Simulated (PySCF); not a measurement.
dichlorodifluoromethane cation (CCl₂F₂), SMILES C(Cl)(F)(F)Cl (connectivity only; charge and spin as stated), charge +1, multiplicity 2.

Geometry: B3LYP-D3(BJ)/def2-SVP. The spin state was assumed, not searched.

Two levels are set side by side: PBE/def2-TZVP (PySCF) and ωB97X/def2-TZVP (PySCF). Same geometry, gas phase. Differences are taken from unrounded values.

| quantity | ωB97X | PBE | PBE minus ωB97X |
|---|---|---|---|
| α-spin orbital gap (eV) | 13.58 | 6.04 | -7.54 |
| β-spin orbital gap (eV) | 7.76 | 0.89 | -6.86 |
| mean polarisability (bohr³) | 47.1 | 42.0 | -5.0 |

Rough cost on one machine, each run with all the roots and properties that it gave: ωB97X against PBE within a factor of 2.
